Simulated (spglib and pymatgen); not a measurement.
```
CELL_PARAMETERS angstrom
      1.97750     1.14171     7.00808
     -1.97750     1.14171     7.00808
      0.00000    -2.28341     7.00808
ATOMIC_POSITIONS crystal
  Ni 0.00000 0.00000 0.00000
  I  0.26046 0.26046 0.26046
  I  0.73954 0.73954 0.73954
```

Task: Convert this structure to an XYZ file.

Result: 
```xyz
3
Lattice="1.9775 1.1417 7.0081 -1.9775 1.1417 7.0081 0.0000 -2.2834 7.0081" Properties=species:S:1:pos:R:3 pbc="T T T"
Ni     1.9775     1.1417     7.0081
I      0.0000     0.0000     5.4760
I      0.0000     0.0000    15.5483
```

The structure is the DFT-relaxed one (GGA, GGA+U or r2SCAN) of Materials Project entry mp-27638. (spglib and pymatgen; tolerance 0.01 Å.)
